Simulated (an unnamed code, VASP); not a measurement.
# Cross-check of CuSiMo (CuSiMo in the AlB2 type) between VASP and the unnamed code, part 2 of 2

One calculation is typed for both programs; each brings its own data sets. How far apart do they land? The cell is generated by rule, not measured, and may not be a known phase. The cell is taken from a series of runs on this material, whose earlier steps may have relaxed, scaled, displaced or heated it; both programs get it as it stands.

VASP 6.6.1 and the unnamed code.

So far: Starting point; VASP: relaxation of cell and atoms, PBEsol, pair 1; the unnamed code: relaxation of cell and atoms, PBEsol, pair 1; Differences.

## Step 5: VASP: relaxation of cell and atoms, PBEsol, pair 2

Level of this step: PBEsol; plane waves and PAW (Mo_sv, Si, Cu); invented cell (VASP).

The relaxed volume is the usual yardstick between codes: in a stiff, nearly cubic crystal its relative difference is about their pressure difference at one cell divided by the bulk modulus.

The input, INCAR:

```
SYSTEM = CuSiMo
PREC = Accurate
ENCUT = 600
EDIFF = 1E-07
NELM = 120
ISMEAR = 0
SIGMA = 0.1
LREAL = .FALSE.
ALGO = Normal
GGA = PS
NBANDS = 20
LASPH = .TRUE.
LORBIT = 11
LWAVE = .FALSE.
LCHARG = .FALSE.
ISIF = 3
IBRION = 2
NSW = 80
EDIFFG = -0.005
GGA_COMPAT = .FALSE.
NELMIN = 4
KPAR = 2
```

The input, POSCAR:

```
CuSiMo
1.0
    4.0683970000      0.0000000000      0.0000000000
   -2.0341980000      3.5233350000      0.0000000000
    0.0000000000      0.0000000000      2.7050270000
Mo Si Cu
1 1 1
Direct
    0.0000000000      0.0000000000      0.0000000000
    0.3333332514      0.6666666667      0.4999998152
    0.6666665028      0.3333333333      0.4999998152
```

The input, KPOINTS:

```
Automatic mesh
0
Gamma
9 9 12
0 0 0
```

PAW data sets: Mo_sv, Si and Cu (PBE family, release 64).

The run is started by

```
mpirun -np 2 vasp_std
```

Numbers of over 12 decimals in the logs are rounded to 6 here.

The program printed:

```text
[banner, memory and clock lines left out]
running    2 mpi-ranks, on    1 nodes
[...]
[... a notice as in an earlier step ...]

 LDA part: xc-table for (Slater+PW92), standard interpolation
 POSCAR, INCAR and KPOINTS ok, starting setup
[...]
entering main loop
       N       E                     dE             d eps       ncg     rms          rms(c)
DAV:   1     0.247805183151E+03    0.24781E+03   -0.15296E+04  3428   0.206E+03
DAV:   2    -0.109675399483E+02   -0.25877E+03   -0.24947E+03  3456   0.460E+02
DAV:   3    -0.249983671506E+02   -0.14031E+02   -0.13139E+02  4356   0.108E+02
DAV:   4    -0.254006504991E+02   -0.40228E+00   -0.39810E+00  4432   0.172E+01
[...]
DAV:  13    -0.222126884054E+02    0.66451E-05   -0.10237E-04  5104   0.195E-01    0.153E-02
DAV:  14    -0.222126878515E+02    0.55391E-06   -0.59751E-06  5224   0.438E-02    0.565E-03
DAV:  15    -0.222126879167E+02   -0.65229E-07   -0.27802E-07  3224   0.107E-02
   1 F= -.22212688E+02 E0= -.22207280E+02  d E =-.222127E+02
[... from here on, the cycles between the ionic steps are left out ...]
   2 F= -.22213812E+02 E0= -.22208398E+02  d E =-.112372E-02
   3 F= -.22213876E+02 E0= -.22208461E+02  d E =-.118827E-02
   4 F= -.22213987E+02 E0= -.22208580E+02  d E =-.111294E-03
   5 F= -.22214085E+02 E0= -.22208674E+02  d E =-.208982E-03
[...]
reached required accuracy - stopping structural energy minimisation
```

Hardware: 2 MPI ranks of Intel Xeon Platinum 8375C at 2.90GHz (Ice Lake), shared host.

OUTCAR, selected parts (step 5):

```text
  Total        0.0060534      0.0060534      0.0031986      0.0000000      0.0000000      0.0000000
  in kB        0.2494815      0.2494815      0.1318270      0.0000000      0.0000000      0.0000000
  external PRESSURE =       0.2102634 kB  Pullay stress =       0.0000000 kB

 POSITION                                       TOTAL-FORCE (eV/Angst)
 -----------------------------------------------------------------------------------
      0.00000      0.00000      0.00000        -0.000000     -0.000000      0.000000
      0.00000      2.35728      1.34638        -0.000000      0.000000      0.000000
      2.04146      1.17864      1.34638         0.000000      0.000000      0.000000
 -----------------------------------------------------------------------------------
    total drift:                                0.000058     -0.000001      0.000099

  FREE ENERGIE OF THE ION-ELECTRON SYSTEM (eV)
  ---------------------------------------------------
  free  energy   TOTEN  =       -22.2140851671 eV

  energy  without entropy=      -22.2032629741  energy(sigma->0) =      -22.20867407

[... 2 parts as in an earlier step ...]

[... 2 further parts left out ...]
[key lines of the parts left out:]
E-fermi :  11.2609
```

## Step 6: unnamed code: relaxation of cell and atoms, PBEsol, pair 2

The same cell, functional, mesh and smearing now go to the unnamed code, which takes its cutoff from its data sets.

The cell is taken from a series of runs on this material, whose earlier steps may have relaxed, scaled, displaced or heated it; both programs get it as it stands.

The input, input.yaml:

```yaml
crystal:
  lattice:
    - [4.0683967913, 0.0, 0.0]
    - [-2.0341983957, 3.5233349739, 0.0]
    - [0.0, 0.0, 2.7050269083]
  atoms:
    - { symbol: Mo, position: [0.0, 0.0, 0.0] }
    - { symbol: Si, position: [0.3333333333, 0.6666666667, 0.5] }
    - { symbol: Cu, position: [0.6666666667, 0.3333333333, 0.5] }
kpoints:
  mp_grid: { grid: [9, 9, 12] }
hamiltonian:
  xc: pbesol
  pseudopotentials: { kind: paw, paw: { folder: soft_1 }, xc_functional: pbe }
scf:
  occupations: { method: gaussian, width: 0.1 }
output:
  forces: true
  stress: true
  eigenvalues: true
relax:
  adjacent_minimum: "off"
  f_tol: 0.005
  max_steps: 80
  cell: { stress_tol: 0.05 }
```

The run is started by

```
dft run input.yaml --threads 4 --pin off --max-ram 12288MiB --backend cpu --events-out ev --progress --plain --runs-dir out
```

The program printed:

```text
[...]
Crystal: 3 atoms, lattice volume = 38.775 Å³
Basis set: ecut = 420 eV, 765 PW (Γ), exchange–correlation on 60×60×40 points (8 copies of the dense FFT grid, shifted against one another)
Bands: 23, of which v1, the nominal top of the filled ones, is band 19 counted from 1 (18 counted from 0)
Symmetry: 12 space group operations
[...]
k-points: 84 of 972 (time reversal used)
[...]
--- Relaxed structure (4 steps of the walk, 4 accepted, 1 SCFs on fresh bases) ---
[...]
cell:  # Å, volume = 38.8051 Å³
    - [4.079815, 2.8948739261572317e-11, 0]
    - [-2.039908, 3.533224, -1.306673670810955e-19]
    - [0, -1.0031936974735818e-19, 2.692013]
  atoms:
    - { symbol: Mo, position: [0, 0, 0] }
    - { symbol: Si, position: [0.333333, 0.666667, 0.500000] }
    - { symbol: Cu, position: [0.666667, 0.333333, 0.500000] }
[key lines of the parts left out:]
SCF converged after 9 iterations
Free energy (F): -12108.161803 eV
Fermi energy:    17.583688 eV
P = ⅓ Tr σ = 0.0072 GPa (0.072 kbar)
```

Wall time 12 s (4 threads of Intel Xeon Platinum 8488C (Sapphire Rapids), shared host); peak memory 0.51 GiB.

## Step 7: Differences

What differs besides the data sets and the points named for the pairs above, as far as they apply: the data sets hold 37 valence electrons in the unnamed code (on its PAW soft_1 files) and 29 in VASP. Total energies have different zeros and are not compared.

Both answers:

```tsv
quantity	unnamed code	VASP	difference
volume (Å³)	38.81	38.88	-0.18 %
edge a after relaxation, in the typed setting (Å)	4.080	4.083	-0.08 %
edge c after relaxation, in the typed setting (Å)	2.692	2.693	-0.03 %
```

## Step 8: VASP: zone-centre phonons, PBEsol

Second derivatives magnify differences that forces hide, and they need a tight electronic threshold.

The input, INCAR:

```
SYSTEM = CuSiMo
PREC = Accurate
ENCUT = 600
EDIFF = 1E-08
NELM = 120
ISMEAR = 1
SIGMA = 0.2
LREAL = .FALSE.
ALGO = Normal
GGA = PS
NBANDS = 20
LASPH = .TRUE.
LORBIT = 11
LWAVE = .FALSE.
LCHARG = .FALSE.
ISIF = 2
IBRION = 8
GGA_COMPAT = .FALSE.
KPAR = 2
```

The input, POSCAR:

```
CuSiMo
1.0
    4.0798603647      0.0000000000      0.0000000000
   -2.0399301824      3.5332627197      0.0000000000
    0.0000000000      0.0000000000      2.6916201820
Mo Si Cu
1 1 1
Direct
    0.0000000000      0.0000000000      0.0000000000
    0.3333333333      0.6666666667      0.5000000000
    0.6666666667      0.3333333333      0.5000000000
```

The input, KPOINTS:

```
Automatic mesh
0
Gamma
4 4 6
0 0 0
```

The run is started by

```
mpirun -np 2 vasp_std
```

The program printed:

```text
[... set-up lines as in an earlier step ...]
 entering main loop
       N       E                     dE             d eps       ncg     rms          rms(c)
DAV:   1     0.244023906683E+03    0.24402E+03   -0.15429E+04   664   0.207E+03
DAV:   2    -0.106900539457E+02   -0.25471E+03   -0.24609E+03   652   0.455E+02
DAV:   3    -0.249632612302E+02   -0.14273E+02   -0.13285E+02   824   0.108E+02
DAV:   4    -0.254223016666E+02   -0.45904E+00   -0.45385E+00   832   0.180E+01
[...]
DAV:  16    -0.222300027459E+02    0.28478E-07   -0.11029E-07   932   0.706E-03    0.120E-03
DAV:  17    -0.222300027110E+02    0.34986E-07   -0.69757E-08   760   0.726E-03    0.249E-04
DAV:  18    -0.222300027152E+02   -0.42805E-08   -0.57144E-09   424   0.568E-04
   1 F= -.22230003E+02 E0= -.22230303E+02  d E =0.900396E-03
 Linear response reoptimize wavefunctions to high precision
DAV:   1    -0.222300027148E+02    0.47521E-09   -0.22928E-09   416   0.131E-03
DAV:   2    -0.222300027148E+02   -0.42292E-10   -0.33933E-10   404   0.130E-04
 Linear response DOF=           6
 Linear response progress:
[...]
RMM:  12    -0.244548055187E+00   -0.19475E-07   -0.74692E-08  3015   0.335E-04    0.471E-06
RMM:  13    -0.244548008218E+00    0.46970E-07   -0.74964E-08  3036   0.320E-04    0.511E-07
RMM:  14    -0.244548009229E+00   -0.10111E-08   -0.75077E-08  2727   0.313E-04    0.367E-07
 first order change of Fermi-energy   0.81403E-04
 force on displaced ion       3 direction 1 : -11.536   0.001   0.000
 Linear response progress:
  Degree of freedom:   6/  6
       N       E                     dE             d eps       ncg     rms          rms(c)
RMM:   1    -0.238117059396E+00   -0.23812E+00   -0.15211E-01  1081   0.709E+00
RMM:   2    -0.235803815020E+00    0.23132E-02   -0.78298E-03  1072   0.127E+00    0.165E-01
RMM:   3    -0.236050901532E+00   -0.24709E-03   -0.16343E-03  1134   0.273E-01    0.102E-01
RMM:   4    -0.236133743902E+00   -0.82842E-04   -0.71194E-04  1151   0.180E-01    0.178E-02
[...]
RMM:  11    -0.236055913750E+00    0.73554E-06   -0.66225E-08  1275   0.398E-04    0.286E-05
RMM:  12    -0.236055607219E+00    0.30653E-06   -0.68366E-08  1321   0.333E-04    0.456E-06
RMM:  13    -0.236055599239E+00    0.79803E-08   -0.67776E-08  1317   0.321E-04    0.141E-06
 first order change of Fermi-energy   0.42802E-03
 force on displaced ion       3 direction 3 :   0.000   0.000  -3.572
 Linear response finished
```

Parts of OUTCAR (step 8):

```text
  Total       -0.1316750     -0.1316750      0.3063223      0.0000000      0.0000000      0.0000000
  in kB       -5.4372468     -5.4372468     12.6489396      0.0000000      0.0000000      0.0000000
  external PRESSURE =       0.5914820 kB  Pullay stress =       0.0000000 kB

 POSITION                                       TOTAL-FORCE (eV/Angst)
 -----------------------------------------------------------------------------------
      0.00000      0.00000      0.00000         0.000000      0.000000      0.000000
     -0.00000      2.35551      1.34581        -0.000000      0.000000      0.000000
      2.03993      1.17775      1.34581         0.000000      0.000000      0.000000
 -----------------------------------------------------------------------------------
    total drift:                               -0.000001      0.000001      0.000000

[... 2 further parts left out ...]
```

## Step 9: unnamed code: zone-centre phonons, PBEsol

The same cell, functional, mesh and smearing now go to the unnamed code, which takes its cutoff from its data sets.

The cell is taken from a series of runs on this material, whose earlier steps may have relaxed, scaled, displaced or heated it; both programs get it as it stands.

The input, input.yaml:

```yaml
crystal:
  lattice:
    - [4.0798603647, 0.0, 0.0]
    - [-2.0399301824, 3.5332627197, 0.0]
    - [0.0, 0.0, 2.691620182]
  atoms:
    - { symbol: Mo, position: [0.0, 0.0, 0.0] }
    - { symbol: Si, position: [0.3333333333, 0.6666666667, 0.5] }
    - { symbol: Cu, position: [0.6666666667, 0.3333333333, 0.5] }
kpoints:
  mp_grid: { grid: [4, 4, 6] }
hamiltonian:
  xc: pbesol
  pseudopotentials: { kind: paw, paw: { folder: soft_1 }, xc_functional: pbe }
scf:
  occupations: { method: methfessel_paxton, width: 0.2 }
output:
  eigenvalues: true
phonons:
  method: dfpt
  qmesh: [2, 2, 2]
  temperatures: { t_max: 1000, t_step: 50 }
  qpath:
    path:
      - [[0.0, 0.0, 0.0], [0.5, 0.0, 0.0], [0.33333333, 0.33333333, 0.0], [0.0, 0.0, 0.0], [0.0, 0.0, 0.5], [0.5, 0.0, 0.5], [0.33333333, 0.33333333, 0.5], [0.0, 0.0, 0.5]]
      - [[0.5, 0.0, 0.5], [0.5, 0.0, 0.0]]
      - [[0.33333333, 0.33333333, 0.5], [0.33333333, 0.33333333, 0.0]]
    npoints: 10
```

The run is started by

```
dft run input.yaml --threads 4 --pin off --max-ram 12288MiB --backend cpu --events-out ev --progress --plain --runs-dir out
```

The program printed:

```text
[...]
Crystal: 3 atoms, lattice volume = 38.800 Å³
Basis set: ecut = 420 eV, 765 PW (Γ), exchange–correlation on 60×60×36 points (8 copies of the dense FFT grid, shifted against one another)
Bands: 23, of which v1, the nominal top of the filled ones, is band 19 counted from 1 (18 counted from 0)
Symmetry: 12 space group operations
k-points: 16 of 96 (time reversal used)
[...]
largest difference from the sums on the solved wave vectors: F 1.48e-1 eV, S 2.12e-4 and C_V 6.33e-5 eV/K
  zero-point energy: 0.118593 eV/cell   skipped modes (ω ≤ 0): 14, of them read as no rigid motion or as one in doubt: 11 (1.582e-2 modes/cell left out, lowest -46.83 cm⁻¹)   left out of the sums: 1.80e-3 of the cell's modes: C_V's classical limit lies that fraction below 3 k_B per atom; for a crystal, a wire or a layer, F and S can be off by more, and a phonons.interpolated_qmesh denser along its periods is the remedy for the sampling
[key lines of the parts left out:]
SCF converged after 11 iterations
Free energy (F): -12108.178040 eV
Fermi energy:    17.617824 eV
```

It took 16 s on 4 threads of Intel Xeon Platinum 8488C (Sapphire Rapids), shared host; peak memory 0.57 GiB.

## Step 10: Side by side

What differs besides the data sets and the points named for the pairs above, as far as they apply: VASP's run holds the zone centre alone; the data sets hold 37 valence electrons in the unnamed code (on its PAW soft_1 files) and 29 in VASP. Total energies have different zeros and are not compared.

Both answers:

```tsv
quantity	unnamed code	VASP	difference
optical mode 1 (cm⁻¹)	151.3	149.6	+1.13 %
optical mode 2 (cm⁻¹)	171.3	171.8	-0.25 %
optical mode 3 to 4 (cm⁻¹)	236.2	237.1	-0.37 %
optical mode 5 to 6 (cm⁻¹)	366.5	368.3	-0.50 %
```

Modes are paired by rising frequency, not by their patterns, so a pair may set unlike modes beside each other; they are those without the splitting of longitudinal modes.

## Step 11: Summary of results

| Property | Result |
| --- | --- |
| difference in volume (relaxation of cell and atoms, PBEsol, pair 1) | -0.18 % |
| difference in volume (relaxation of cell and atoms, PBEsol, pair 2) | -0.18 % |
| r.m.s. difference of the optical zone-centre modes, each program's sorted by frequency (zone-centre phonons, PBEsol) | 1.4 cm⁻¹ |
| difference in optical mode 1 (zone-centre phonons, PBEsol) | +1.1 % |

The difference in volume is -0.18 % (relaxation of cell and atoms, PBEsol, pair 2), within the 1.2 % picked in this series as the mark of a large difference, as far as the stopping tolerances let one tell. The data sets hold unlike numbers of valence electrons (37 in the unnamed code and 29 in VASP), so part of the differences may come from the potentials. Among the rows given in per cent, the largest difference of the zone-centre phonons, PBEsol pair is in optical mode 1, +1.1 %. 1 further pair of this series is not shown here. Such differences can come from data sets, numerical settings and the points named under the comparisons, not from the functional's error against experiment.

[Lines on the potential files, build, host, timing and source positions are cut from VASP's logs without a mark.]

[Logs are printed without paths, hosts, clocks, repeated set-up lines and the standing remarks that a program may print on its own settings, such as how far it seeks lower states.]

[Hosts, paths, dates, database ids (printed as entryN), source tags and the programs' standing remarks are cut or masked in the printed files.]

[VASP runs that did not converge can be left out without a line of their own.]
